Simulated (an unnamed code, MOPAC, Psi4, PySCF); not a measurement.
Process, species as SMILES: CC(=O)[O-] → [CH2-]OC=O

Wanted: isomerisation energy (enthalpy at 298 K), in kcal/mol. Set-up: LANL2DZ all-electron up to Ne; non-relativistic; no spin-orbit coupling; frozen cores in correlated levels; six Cartesian d functions in 6-31G* and its kin unless marked 5d; dispersion terms only where a functional's name holds one; 6-311+G** with 5d. Basis-set limits of correlation are two-point, X^-3; Hartree-Fock from the larger set. The bracket is a focal-point correction in the basis named. First-principles rows: single points at B3LYP-D3(BJ) geometries (unnamed code), with unscaled harmonic terms from B3LYP/6-31G* at its own minima. Semi-empirical rows: MOPAC heats of formation at their own minima for 298 K. Sets without +, aug- or the D of def2-TZVPD hold no diffuse functions, which anions need.

Coupled cluster (unnamed code) is a level with limits of its own, used here on species with T1 under 0.025 (0.045 for open shells) and stable references: RI-MP2/CBS(aug-cc-pVTZ,aug-cc-pVQZ)+[CCSD(T)-MP2]/aug-cc-pVTZ.

Value to compare with, RI-MP2/CBS(aug-cc-pVTZ,aug-cc-pVQZ)+[CCSD(T)-MP2]/aug-cc-pVTZ (unnamed code): 67.7 kcal/mol.

| level | program | isomerisation energy (enthalpy at 298 K) (kcal/mol) | difference |
|---|---|---|---|
| PM6 | MOPAC | 65.4 | -2.3 |
| HF/STO-3G | unnamed code | 48.8 | -18.9 |
| HF/LANL2DZ | unnamed code | 77.3 | 9.6 |
| HF/6-31G* | unnamed code | 75.9 | 8.2 |
| HF/6-311+G** | unnamed code | 71.9 | 4.2 |
| SVWN5/6-31G* | unnamed code | 65.7 | -2.0 |
| BP86/6-31G* (5d) | PySCF | 64.9 | -2.8 |
| B3LYP/6-31G | unnamed code | 73.8 | 6.1 |
| B3LYP/6-31G* | unnamed code | 67.9 | 0.2 |
| B3LYP/cc-pVDZ | unnamed code | 63.3 | -4.4 |
| M06-2X/6-31G* (5d) | PySCF | 69.6 | 1.9 |
| M06-2X/6-311+G** | PySCF | 67.3 | -0.4 |
| wB97X-D/6-31G* | Psi4 | 71.5 | 3.8 |
| MP2/LANL2DZ | unnamed code | 75.2 | 7.5 |
| B3LYP/def2-TZVPD | unnamed code | 66.2 | -1.5 |
| PBE0/def2-TZVPD | unnamed code | 68.2 | 0.5 |

Among the 14 habitual levels, HF/STO-3G lies farthest from RI-MP2/CBS(aug-cc-pVTZ,aug-cc-pVQZ)+[CCSD(T)-MP2]/aug-cc-pVTZ (unnamed code) (-18.9 kcal/mol); 8 of 14 lie above it, and their mean absolute difference is 5.2 kcal/mol, the median 4.0. One case shows no general order.

The levels are drawn from those run, B3LYP/6-31G* more often than the rest, none by its result; runs whose electronic state is in doubt are left out.
